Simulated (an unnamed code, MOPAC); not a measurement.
Reaction (SMILES): CCC(=O)O -> [CH2]C (C2H5) + O=[C]O (the C-C bond breaks)

Wanted: bond dissociation energy (enthalpy at 298 K), in kcal/mol. Set-up: frozen cores in correlated levels; no dispersion term unless named; spin-orbit terms left out; non-relativistic; UHF or UKS for open shells. CBS(X,Y): correlation extrapolated as X^-3; Hartree-Fock from the larger set. The bracket is a focal-point correction in the basis named. Ab initio and DFT rows: single points at B3LYP-D3(BJ) geometries (unnamed code), with unscaled harmonic terms from B3LYP/6-31G* (unnamed code) at its own minima. Semi-empirical rows: MOPAC heats of formation at their own minima for 298 K.

```tsv
species	coefficient	E at HF/3-21G (unnamed code), Eh	E at PBE/def2-TZVPD (unnamed code), Eh	H(298 K) - E, kcal/mol	heat of formation at MNDO (MOPAC), kcal/mol
CCC(=O)O	-1	-265.35554	-268.19970	61.23	-105.71
[CH2]C (C2H5)	+1	-78.16307	-79.06453	40.50	10.52
O=[C]O	+1	-187.06573	-188.98597	15.46	-54.66
```

Coupled cluster (unnamed code) is a level with limits of its own, used here on species with T1 under 0.025 (0.045 for open shells) and stable references: RI-MP2/CBS(aug-cc-pVTZ,aug-cc-pVQZ)+[CCSD(T)-MP2]/aug-cc-pVTZ. Value to compare with, RI-MP2/CBS(aug-cc-pVTZ,aug-cc-pVQZ)+[CCSD(T)-MP2]/aug-cc-pVTZ (unnamed code): 95.1 kcal/mol. 1 Eh = 627.5095 kcal/mol.

### Question
Compute it at each level from the table, and compare with RI-MP2/CBS(aug-cc-pVTZ,aug-cc-pVQZ)+[CCSD(T)-MP2]/aug-cc-pVTZ (unnamed code).

### Answer

- HF/3-21G: the sum of coefficient times E is 0.12674 Eh, or 79.53 kcal/mol; the thermal terms add -5.27. Result: 74.3 kcal/mol. Its difference against RI-MP2/CBS(aug-cc-pVTZ,aug-cc-pVQZ)+[CCSD(T)-MP2]/aug-cc-pVTZ (unnamed code) is -20.8 kcal/mol.
- PBE/def2-TZVPD: the sum of coefficient times E is 0.14920 Eh, or 93.62 kcal/mol; the thermal terms add -5.27. Result: 88.4 kcal/mol. Its difference against RI-MP2/CBS(aug-cc-pVTZ,aug-cc-pVQZ)+[CCSD(T)-MP2]/aug-cc-pVTZ (unnamed code) is -6.7 kcal/mol.
- MNDO: the sum of coefficient times heat of formation is 61.57 kcal/mol; it needs no thermal term. Its difference against RI-MP2/CBS(aug-cc-pVTZ,aug-cc-pVQZ)+[CCSD(T)-MP2]/aug-cc-pVTZ (unnamed code) is -33.5 kcal/mol.
